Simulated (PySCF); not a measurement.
Gas-phase reaction: 2 WOF₄ + H₂O₂ + F₂O = 2 WF₅OH + 3 O

Computed with PySCF (xtb for GFN2) and rigid-rotor harmonic-oscillator thermochemistry at 1 bar. † marks an energy on the PBE0/def2-TZVP geometry and frequencies; other levels use their own. MP2 freezes the core. Open shells (unrestricted): O (multiplicity 3); the rest are closed-shell singlets. GFN2 has no spin-polarisation term. Spin-orbit splitting is ignored; it lowers the true energy and changes the entropy of O. W: scalar-relativistic def2 core potential, no spin-orbit coupling. WF₅OH: computed as isolated molecules; such fragments, hydroxides, amides, oligomers or adducts are transient or little studied in the gas. MP2 isn't extrapolated to the basis-set limit. Warning, point group unlike the PBE0 one: H₂O₂, WF₅OH (GFN2-xTB).

PBE/def2-TZVP† gives ΔH°(298 K) = 406 kJ.

**Question.** What do GFN2-xTB, HF/def2-TZVP†, MP2/def2-TZVPP† give?

**Answer.** GFN2-xTB: 825 kJ; HF/def2-TZVP†: -492 kJ; MP2/def2-TZVPP†: 337 kJ. For scale, ΔH°(298 K) is 406 kJ at this level, 243 kJ at ωB97M-V/def2-TZVP†, and runs from -492 to 825 kJ over the 17 levels computed.
